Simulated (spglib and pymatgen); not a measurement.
PmSe in Fm-3m

Space group Fm-3m (No. 225); a = 5.921 Å, b = 5.921 Å, c = 5.921 Å, α = 90.00°, β = 90.00°, γ = 90.00°

```json
[
 {"atom": "Pm", "site": "4a", "symmetry": "m-3m", "x": "0.0000", "y": "0.0000", "z": "0.0000"},
 {"atom": "Se", "site": "4b", "symmetry": "m-3m", "x": "0.5000", "y": "0.5000", "z": "0.5000"}
]
```

### Question
How many optical modes are there at Γ, of which symmetry, and which show in IR and Raman spectra?

### Answer
Point group m-3m, 2 atoms in the primitive cell, 6 modes. Γ = 2T1u. Acoustic: T1u. IR active: T1u. Raman active: none. Silent: none. (Labels as in phonopy's character tables, standard setting.)

Coordinates from mp-1232234 of the Materials Project (computed, not measured). By spglib and pymatgen, symprec 0.01 Å.
